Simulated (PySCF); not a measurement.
Gas-phase reaction: 3 InI + F2 → InI3 + 2 InF

Energies from PySCF, thermal terms from the rigid-rotor harmonic-oscillator model, ideal gas at 1 bar. † marks an energy on the PBE0/def2-TZVP geometry and frequencies. CCSD(T) freezes the core. All species are closed-shell singlets. B3LYP is the form with VWN-RPA correlation. I, In: scalar-relativistic def2 core potential, no spin-orbit coupling. CCSD(T) isn't extrapolated to the basis-set limit; its ΔH°(298 K) is -567.0 kJ in def2-SVP and -594.7 kJ in def2-TZVPP. The harmonic model lacks anharmonicity and excited electronic states, which grow with temperature; levels with a mode under 35 cm⁻¹ are left out. Soft modes under 120 cm⁻¹ make the harmonic entropy rough for InI3.

ΔH° and ΔS° at 298 K: B3LYP/def2-TZVP† -562 kJ, -133 J/K; BLYP/def2-TZVP† -536 kJ, -133 J/K; CCSD(T)/def2-SVP† -567 kJ, -133 J/K; CCSD(T)/def2-TZVPP† -595 kJ, -133 J/K.

### Question
With the heat capacities included, give log10 K (1 bar) at 600, 800, 1400, 1600, 2500 K from B3LYP/def2-TZVP†, BLYP/def2-TZVP†, CCSD(T)/def2-SVP†, CCSD(T)/def2-TZVPP†.

### Answer
| T (K) | B3LYP/def2-TZVP† | BLYP/def2-TZVP† | CCSD(T)/def2-SVP† | CCSD(T)/def2-TZVPP† |
|---|---|---|---|---|
| 600 | 42.1 | 39.8 | 42.5 | 44.9 |
| 800 | 29.9 | 28.2 | 30.2 | 32.0 |
| 1400 | 14.4 | 13.4 | 14.6 | 15.6 |
| 1600 | 11.8 | 11.0 | 12.0 | 12.9 |
| 2500 | 5.4 | 4.9 | 5.5 | 6.1 |
